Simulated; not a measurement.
Space group R-3m, hexagonal axes (No. 166); a = 3.6857 Å, b = 3.6857 Å, c = 20.8663 Å, α = 90.00°, β = 90.00°, γ = 120.00°

| atom | site | symmetry | x | y | z |
|---|---|---|---|---|---|
| Zr | 3a | -3m | 0.0000 | 0.0000 | 0.0000 |
| S | 6c | 3m | 0.0000 | 0.0000 | 0.2639 |

Question: With the formal charges Zr +4, S -2, give the electrostatic site potentials and the Ewald energy per formula unit.

Answer: Ewald energy -98.97 eV per ZrS2 (-9549 kJ/mol). Potentials: Zr (3a) -28.16 V, S (6c) 21.32 V (zero of potential: the cell average). This is the point-charge term alone, without repulsion, polarisation or covalency.

The structure was relaxed: PBE, not spin-polarised, no dispersion term. The cell is a decorated prototype, which may or may not be a known phase. Worked out with spglib and pymatgen to 0.01 Å.
